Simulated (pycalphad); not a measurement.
CALPHAD calculation (pycalphad, COST 507 light-alloy database (1999)), 1 atm. These are 1990s assessments: newer ones move some temperatures and phases. Amounts are mole fractions of atoms. Diffusion is slow at the low end, where real alloys seldom reach equilibrium.

Give the equilibrium state of Al-3.9Li (at.%) at 147 °C.

fcc, fraction 0.944, with 1.3 Li at.%; ALLI, fraction 0.056, with 47.4 Li at.%.

Database names, with the compositions (at.%) that they take in these runs: ALLI: Al 52 Li 47.
